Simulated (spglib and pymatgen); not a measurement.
Space group R-3m, hexagonal axes (No. 166); a = b = 5.9494 Å, c = 28.0898 Å, α = β = 90.00°, γ = 120.00°

```
atom  site  symmetry       x       y       z
----  ----  --------  ------  ------  ------
K       3b       -3m  0.0000  0.0000  0.5000
K       6c        3m  0.0000  0.0000  0.3647
K       6c        3m  0.0000  0.0000  0.2168
Cu      3a       -3m  0.0000  0.0000  0.0000
Sb      6c        3m  0.0000  0.0000  0.0883
```

Task: List the spots of the zero-order Laue zone for the beam along [001].

Result: one of each Friedel pair, out to 0.67 1/Å (kinematic intensities, thin crystal, no double diffraction; above 0.5 % of the strongest):

```csv
hkl,g (1/Å),d (Å),I (%)
2 -1 0,0.336,2.975,100
110,0.336,2.975,100
1 -2 0,0.336,2.975,100
300,0.582,1.717,38
3 -3 0,0.582,1.717,38
030,0.582,1.717,38
4 -2 0,0.672,1.487,28
220,0.672,1.487,28
2 -4 0,0.672,1.487,28
```

Structure: Materials Project mp-27999, relaxed with DFT. (spglib and pymatgen; tolerance 0.01 Å.)
